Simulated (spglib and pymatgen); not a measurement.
# Ba5Hf4S13 structure problem

```
Ba5Hf4S13
1.0
   -2.50204     2.50204    22.88125
    2.50204    -2.50204    22.88125
    2.50204     2.50204   -22.88125
Ba Hf S
5 4 13
Direct
  0.71100   0.71100   0.00000
  0.28900   0.28900   0.00000
  0.60750   0.60750   0.00000
  0.39250   0.39250   0.00000
  0.50000   0.50000   0.00000
  0.83380   0.83380   0.00000
  0.16620   0.16620   0.00000
  0.05530   0.05530   0.00000
  0.94470   0.94470   0.00000
  0.89020   0.89020   0.00000
  0.10980   0.10980   0.00000
  0.33660   0.83660   0.50000
  0.66340   0.16340   0.50000
  0.83660   0.33660   0.50000
  0.16340   0.66340   0.50000
  0.44520   0.94520   0.50000
  0.55480   0.05480   0.50000
  0.94520   0.44520   0.50000
  0.05480   0.55480   0.50000
  0.77950   0.77950   0.00000
  0.22050   0.22050   0.00000
  0.00000   0.00000   0.00000
```

### Question
Compute the reciprocal basis b1, b2, b3 (a_i·b_j = 2π δ_ij).

### Answer
rows in 1/Å:
```
0.0000  1.2556  0.1373
1.2556  0.0000  0.1373
1.2556  1.2556  0.0000
```

Zone volume 0.4329 Å⁻³.

### Question
How many irreducible k-points remain of a Γ-centred 6×6×6 mesh, with time reversal?

### Answer
30 of 216.

### Question
Give a standard band path and its points in this reciprocal basis.

### Answer
One answer among several that fit: the path of Hinuma et al. (seekpath, lattice type tI2): Γ–X, X–P, P–N, N–Γ, Γ–M, M–S, S_0–Γ, X–R, G–M.

```
point       k1      k2       k3
-----  -------  ------  -------
Γ       0.0000  0.0000   0.0000
X       0.0000  0.0000   0.5000
P       0.2500  0.2500   0.2500
N       0.0000  0.5000   0.0000
M       0.5000  0.5000  -0.5000
S       0.2530  0.7470  -0.2530
S_0    -0.2530  0.2530   0.2530
R      -0.0060  0.0060   0.5000
G       0.5000  0.5000  -0.0060
```

Coordinates from mp-557032 of the Materials Project (computed, not measured). Analysis: spglib and pymatgen, 0.01 Å.
